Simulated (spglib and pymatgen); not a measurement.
# NaZn2P2HO8: a form to analyse

An unreduced description of a crystal follows.

```
NaZn2P2HO8
1.0
    7.64039    -8.38543     0.00000
   -9.23635     6.78024     8.67999
   -5.18249     0.00000     0.00000
H Na O P Zn
2 2 16 4 4
Direct
  0.95826   0.99905   0.48392
  0.33926   0.24185   0.77812
  0.65056   0.30885   0.53672
  0.64696   0.93205   0.72532
  0.08646   0.94145   0.88082
  0.40156   0.78395   0.28012
  0.90226   0.17735   0.43492
  0.82856   0.57135   0.04922
  0.39526   0.06355   0.82712
  0.66326   0.74955   0.79082
  0.63426   0.49135   0.47122
  0.41396   0.20095   0.01782
  0.89596   0.45695   0.98192
  0.46896   0.66955   0.21282
  0.99256   0.72575   0.59412
  0.89996   0.27465   0.81572
  0.39756   0.96625   0.44632
  0.88356   0.03995   0.24422
  0.21106   0.29945   0.38122
  0.30496   0.51515   0.66792
  0.83756   0.56005   0.78752
  0.97766   0.20355   0.21902
  0.45996   0.68085   0.47452
  0.31986   0.03735   0.04302
  0.42356   0.51285   0.18952
  0.29316   0.87805   0.79542
  0.00436   0.36285   0.46662
  0.87396   0.72805   0.07252
```

Q: Reduce this cell to its standard setting and name the space group.

A: Triclinic, point group -1, Pearson symbol aP28; the primitive cell holds 28 atoms. Sites, in one of the equivalent choices of origin:

Space group P-1 (No. 2); a = 5.182 Å, b = 8.738 Å, c = 8.970 Å, α = 96.99°, β = 100.25°, γ = 106.34°

```
atom  site  symmetry       x       y       z
----  ----  --------  ------  ------  ------
Na      2i         1  0.4077  0.1866  0.6884
Zn      2i         1  0.2224  0.1132  0.2576
Zn      2i         1  0.6761  0.3824  0.1076
H       2i         1  0.0780  0.5691  0.3786
P       2i         1  0.0927  0.2508  0.9396
P       2i         1  0.1578  0.7542  0.5831
O       2i         1  0.1893  0.7289  0.0491
O       2i         1  0.7256  0.6146  0.1291
O       2i         1  0.0598  0.0893  0.8365
O       2i         1  0.5877  0.0970  0.3458
O       2i         1  0.1331  0.6167  0.6790
O       2i         1  0.2021  0.6847  0.4195
O       2i         1  0.1073  0.1966  0.4431
O       2i         1  0.2754  0.2615  0.1053
```

Structure: Materials Project mp-24001, relaxed with DFT. By spglib and pymatgen, symprec 0.01 Å.
